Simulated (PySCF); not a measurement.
Gas-phase reaction: 2 SeF4 + Si2O2 → 2 SiSe + 2 O + 4 F2

Computed with PySCF (xtb for GFN2) and rigid-rotor harmonic-oscillator thermochemistry at 1 bar. † marks an energy on the PBE0/def2-TZVP geometry and frequencies; other levels use their own. CCSD(T) freezes the core. 6-31G* has spherical d functions here. Open shells (unrestricted): O (multiplicity 3, electronic degeneracy 9); the rest are closed-shell singlets. GFN2 has no spin-polarisation term. Spin-orbit splitting is ignored; it lowers the true energy and changes the entropy of O. B3LYP is the form with VWN-RPA correlation. Se: all electrons, no relativistic terms. Si2O2: computed as isolated molecules; such fragments, hydroxides, amides, oligomers or adducts are transient or little studied in the gas. CCSD(T) isn't extrapolated to the basis-set limit; its ΔH°(298 K) is 2356.5 kJ in def2-SVP and 2681.9 kJ in def2-TZVPP. The harmonic model lacks anharmonicity and excited electronic states, which grow with temperature; levels with a mode under 35 cm⁻¹ are left out. Warning, point group unlike the PBE0 one: SeF4 (GFN2-xTB).

ΔH° and ΔS° at 298 K: B3LYP/6-31G* 2566 kJ, 700 J/K; CCSD(T)/def2-SVP† 2357 kJ, 707 J/K; GFN2-xTB 3216 kJ, 683 J/K.

With the heat capacities included, give log10 K (1 bar) at 500, 1200, 1800, 2000, 2500 K from B3LYP/6-31G*, CCSD(T)/def2-SVP†, GFN2-xTB.


| T (K) | B3LYP/6-31G* | CCSD(T)/def2-SVP† | GFN2-xTB |
|---|---|---|---|
| 500 | -231.5 | -209.3 | -300.4 |
| 1200 | -75.6 | -66.2 | -105.0 |
| 1800 | -38.8 | -32.4 | -58.8 |
| 2000 | -31.5 | -25.7 | -49.6 |
| 2500 | -18.4 | -13.7 | -33.1 |
